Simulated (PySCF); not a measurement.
The group X on SiH2(OH)-X is varied. Gas-phase values, no solvent. One relaxed conformer stands for each flexible species; it need not be the lowest. Strings in code marks are SMILES.

All values below come from B3LYP-D3(BJ)/def2-TZVP // PBE0-D4/def2-TZVP (PySCF 2.14.0). B3LYP has the VWN-RPA correlation part, as in Gaussian. Delta-SCF ions had no search for a lower state. Excitations are Tamm–Dancoff values on a coarser integration grid. The basis has no diffuse functions, so Rydberg states are missing or too high.

A: X = bromo
B: X = methylthio (`O[SiH2]SC` (C–S–Si–O torsion 152°, S–Si–O–H torsion -50°))
C: X = carboxy (`O=C(O)[SiH2]O`)
D: X = methoxy
E: X = vinyl (`C=C[SiH2]O` (C–C–Si–O torsion -6°, C–Si–O–H torsion -73°))
F: X = methylsulfinyl (`[S@](C)(=O)[SiH2]O` (O–S–Si–O torsion -17°, S–Si–O–H torsion 14°))

**Question.** Pick the species with the lowest vertical ionisation energy (Delta-SCF).

**Answer.** F (9.08 eV); next is B (9.17 eV).
